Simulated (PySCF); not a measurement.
Ge2H5, SMILES [GeH2][GeH3], multiplicity 2. Atoms are numbered in the order given.

```xyz
7

Ge     1.2314     0.0461     0.0000
Ge    -1.1867    -0.0084     0.0000
H      1.8584    -0.5920    -1.2574
H      1.8584    -0.5920     1.2574
H     -1.7096     0.7140     1.2510
H     -1.7096     0.7140    -1.2510
H     -1.7279    -1.4510     0.0000
```
Charge 0, spin multiplicity 2.

Coordinates come from a PBE0-D3(BJ)/def2-TZVP optimisation. The isomer is the one that the SMILES or the coordinates give; other isomers of the formula were not compared.

Level of theory: PySCF with B3LYP/def2-TZVPD.

Mulliken values depend strongly on the basis, most of all with diffuse functions as here. ESP charges are fitted to the potential on shells at 1.4 to 2.0 van der Waals radii. Atomic charges (e):

| atom | ESP fit | Mulliken | meta-Löwdin | Mulliken spin |
|---|---|---|---|---|
| Ge1 | -0.03 | -0.01 | 0.07 | 0.92 |
| Ge2 | 0.16 | 0.00 | 0.17 | 0.01 |
| H3 | -0.01 | 0.01 | -0.04 | 0.01 |
| H4 | -0.01 | 0.01 | -0.04 | 0.01 |
| H5 | -0.04 | 0.00 | -0.05 | 0.00 |
| H6 | -0.04 | 0.00 | -0.05 | 0.00 |
| H7 | -0.04 | -0.01 | -0.05 | 0.05 |
